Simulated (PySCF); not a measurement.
Gas-phase reaction: SO + NO₂ → SO₂ + NO

Energies from PySCF, thermal terms from the rigid-rotor harmonic-oscillator model, ideal gas at 1 bar. Table values come from the NASA 1993 polynomials. † marks an energy on the PBE0/def2-TZVP geometry and frequencies; other levels use their own. MP2 and CCSD(T) freeze the core. 6-31G* has spherical d functions here. Open shells (unrestricted): SO (multiplicity 3), NO₂ (multiplicity 2), NO (multiplicity 2, electronic degeneracy 4); the rest are closed-shell singlets. Spin-orbit splitting is ignored; it lowers the true energy and changes the entropy of NO. B3LYP is the form with VWN-RPA correlation. For this reaction the table lies outside the span of B3LYP, CCSD(T), M06-2X, MP2, PBE0, r2SCAN, ωB97M-V, ωB97X-V in their largest bases here; which side is off was not settled. MP2 isn't extrapolated to the basis-set limit; its ΔH°(298 K) is -141.3 kJ in def2-SVP and -236.7 kJ in def2-TZVPP. CCSD(T) isn't extrapolated to the basis-set limit; its ΔH°(298 K) is -143.8 kJ in def2-SVP and -229.4 kJ in def2-TZVPP. The harmonic model lacks anharmonicity and excited electronic states, which grow with temperature; levels with a mode under 35 cm⁻¹ are left out. The table's entry may be an old estimate for SO (not checked at source). Warning, large T1 diagnostic: SO₂ (CCSD(T)/def2-SVP†).

```csv
level,"ΔH°(298 K), kJ",minus table,"ΔG°(2500 K), kJ"
table,-244.8,-,-237.6
B3LYP/6-31G*,-132.6,112.2,-128.3
B3LYP/def2-TZVP†,-192.0,52.8,-187.5
CCSD(T)/def2-SVP†,-143.8,101.0,-139.3
HF/6-31G*,-149.3,95.5,-144.1
M06-2X/def2-TZVP†,-222.8,22.0,-218.3
MP2/def2-SVP†,-141.3,103.5,-136.8
PBE/def2-SVP,-94.9,149.9,-93.2
PBE0/def2-QZVP†,-191.6,53.2,-187.1
PBE0/def2-SVP†,-101.3,143.5,-96.8
PBE0/def2-TZVP,-184.9,59.9,-180.5
r2SCAN/def2-TZVP†,-173.8,71.0,-169.3
```
